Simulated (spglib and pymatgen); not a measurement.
# LuNi$_{4}$Au structure problem

```yaml
crystal:
  lattice:
    - [0.00000, 3.45878, 3.45878]
    - [3.45878, 0.00000, 3.45878]
    - [3.45878, 3.45878, 0.00000]
  atoms:
    - { symbol: Lu, position: [0.00000, 0.00000, 0.00000] }
    - { symbol: Ni, position: [0.62473, 0.12581, 0.62473] }
    - { symbol: Ni, position: [0.62473, 0.62473, 0.12581] }
    - { symbol: Ni, position: [0.62473, 0.62473, 0.62473] }
    - { symbol: Ni, position: [0.12581, 0.62473, 0.62473] }
    - { symbol: Au, position: [0.25000, 0.25000, 0.25000] }
```

Problem. Give the reciprocal lattice vectors (with 2π) and the volume of the Brillouin zone.

Solution. rows in 1/Å:
```
-0.9083   0.9083   0.9083
 0.9083  -0.9083   0.9083
 0.9083   0.9083  -0.9083
```

Zone volume 2.997 Å⁻³.

Problem. Reduce the Γ-centred 8×8×8 Monkhorst–Pack mesh by symmetry and time reversal: how many points are left?

Solution. 29 of 512.

Coordinates from mp-1072381 of the Materials Project (computed, not measured). Analysis: spglib and pymatgen, 0.01 Å.
